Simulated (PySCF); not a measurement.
Gas-phase reaction: 2 AlH2Cl + 2 NH2 + Cl2 → 2 AlCl2NH2 + 4 H

Energies from PySCF, thermal terms from the rigid-rotor harmonic-oscillator model, ideal gas at 1 bar. † marks an energy on the PBE0/def2-TZVP geometry and frequencies; other levels use their own. CCSD(T) freezes the core. Open shells (unrestricted): NH2 (multiplicity 2), H (multiplicity 2); the rest are closed-shell singlets. AlH2Cl, AlCl2NH2: computed as isolated molecules; such fragments, hydroxides, amides, oligomers or adducts are transient or little studied in the gas. CCSD(T) isn't extrapolated to the basis-set limit.

PBE0/def2-TZVP gives ΔH°(298 K) = -249 kJ.

Q: What do PBE0/def2-QZVP†, CCSD(T)/def2-TZVPP†, LDA/def2-TZVP† give?

A: PBE0/def2-QZVP†: -246 kJ; CCSD(T)/def2-TZVPP†: -237 kJ; LDA/def2-TZVP†: -290 kJ. For scale, ΔH°(298 K) is -249 kJ at this level, -247 kJ at ωB97M-V/def2-TZVP†, and runs from -371 to -7 kJ over the 20 levels computed († marks an energy on the PBE0/def2-TZVP geometry).
